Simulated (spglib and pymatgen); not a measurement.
## Sr(GaAs)2: a form to analyse

```
CELL_PARAMETERS angstrom
      9.62215     0.00000     0.00000
      0.00000     4.06142     0.00000
     -1.30010     0.00000    12.50097
ATOMIC_POSITIONS crystal
  Sr 0.50000 0.00000 0.00000
  Sr 0.00000 0.00000 0.50000
  Sr 0.20190 0.50000 0.77540
  Sr 0.79810 0.50000 0.22460
  Ga 0.80460 0.50000 0.67630
  Ga 0.19540 0.50000 0.32370
  Ga 0.40010 0.00000 0.55320
  Ga 0.59990 0.00000 0.44680
  Ga 0.60760 0.50000 0.78020
  Ga 0.39240 0.50000 0.21980
  Ga 0.89250 0.00000 0.93680
  Ga 0.10750 0.00000 0.06320
  As 0.94800 0.00000 0.74280
  As 0.05200 0.00000 0.25720
  As 0.45100 0.00000 0.75350
  As 0.54900 0.00000 0.24650
  As 0.75580 0.50000 0.47650
  As 0.24420 0.50000 0.52350
  As 0.74100 0.50000 0.96600
  As 0.25900 0.50000 0.03400
```

### Question
Compute the reciprocal basis b1, b2, b3 (a_i·b_j = 2π δ_ij).

### Answer
rows in 1/Å:
```
0.6530  0.0000  0.0679
0.0000  1.5470  0.0000
0.0000  0.0000  0.5026
```

Zone volume 0.5077 Å⁻³.

### Question
How many irreducible k-points remain of a Γ-centred 3×6×2 mesh, with time reversal?

### Answer
16 of 36.

Structure: Materials Project mp-972120, relaxed with DFT. Analysis: spglib and pymatgen, 0.01 Å.
